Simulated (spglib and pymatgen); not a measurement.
NdGePd₂ structure problem

```yaml
crystal:
  lattice:
    - [7.61818, 0.00000, 0.00000]
    - [0.00000, 7.03675, 0.00000]
    - [0.00000, 0.00000, 5.73758]
  atoms:
    - { symbol: Nd, position: [0.03232, 0.75000, 0.35038] }
    - { symbol: Nd, position: [0.96768, 0.25000, 0.64962] }
    - { symbol: Nd, position: [0.46768, 0.25000, 0.85038] }
    - { symbol: Nd, position: [0.53232, 0.75000, 0.14962] }
    - { symbol: Ge, position: [0.37704, 0.75000, 0.65038] }
    - { symbol: Ge, position: [0.62296, 0.25000, 0.34962] }
    - { symbol: Ge, position: [0.12296, 0.25000, 0.15038] }
    - { symbol: Ge, position: [0.87704, 0.75000, 0.84962] }
    - { symbol: Pd, position: [0.17764, 0.55232, 0.91162] }
    - { symbol: Pd, position: [0.82236, 0.44768, 0.08838] }
    - { symbol: Pd, position: [0.32236, 0.44768, 0.41162] }
    - { symbol: Pd, position: [0.67764, 0.55232, 0.58838] }
    - { symbol: Pd, position: [0.67764, 0.94768, 0.58838] }
    - { symbol: Pd, position: [0.32236, 0.05232, 0.41162] }
    - { symbol: Pd, position: [0.82236, 0.05232, 0.08838] }
    - { symbol: Pd, position: [0.17764, 0.94768, 0.91162] }
```

Problem. Convert this structure to an XYZ file.

Solution. 
```xyz
16
Lattice="7.6182 0.0000 0.0000 0.0000 7.0367 0.0000 0.0000 0.0000 5.7376" Properties=species:S:1:pos:R:3 pbc="T T T"
Nd     0.2462     5.2776     2.0103
Nd     7.3720     1.7592     3.7272
Nd     3.5629     1.7592     4.8791
Nd     4.0553     5.2776     0.8585
Ge     2.8724     5.2776     3.7316
Ge     4.7458     1.7592     2.0060
Ge     0.9367     1.7592     0.8628
Ge     6.6814     5.2776     4.8748
Pd     1.3533     3.8865     5.2305
Pd     6.2649     3.1502     0.5071
Pd     2.4558     3.1502     2.3617
Pd     5.1624     3.8865     3.3759
Pd     5.1624     6.6686     3.3759
Pd     2.4558     0.3682     2.3617
Pd     6.2649     0.3682     0.5071
Pd     1.3533     6.6686     5.2305
```

Structure: Materials Project mp-1105807, relaxed with DFT. By spglib and pymatgen, symprec 0.01 Å.
